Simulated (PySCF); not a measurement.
Gas-phase reaction: 3 SiH2Cl2 ⇌ 2 SiHCl2 + 2 Cl + SiH4

Computed with PySCF and rigid-rotor harmonic-oscillator thermochemistry at 1 bar. † marks an energy on the PBE0/def2-TZVP geometry and frequencies. CCSD(T) freezes the core. Open shells (unrestricted): SiHCl2 (multiplicity 2), Cl (multiplicity 2); the rest are closed-shell singlets. Spin-orbit splitting is ignored; it lowers the true energy and changes the entropy of Cl. SiHCl2: computed as isolated molecules; such fragments, hydroxides, amides, oligomers or adducts are transient or little studied in the gas. CCSD(T) isn't extrapolated to the basis-set limit.

BLYP/def2-TZVP† gives ΔH°(298 K) = 837 kJ.

Question: What do CCSD(T)/def2-TZVPP†, LDA/def2-TZVP†, PBE/def2-TZVP† give?

Answer: CCSD(T)/def2-TZVPP†: 896 kJ; LDA/def2-TZVP†: 1008 kJ; PBE/def2-TZVP†: 887 kJ. For scale, ΔH°(298 K) is 837 kJ at this level, 936 kJ at ωB97M-V/def2-TZVP†, and runs from 671 to 1008 kJ over the 20 levels computed.
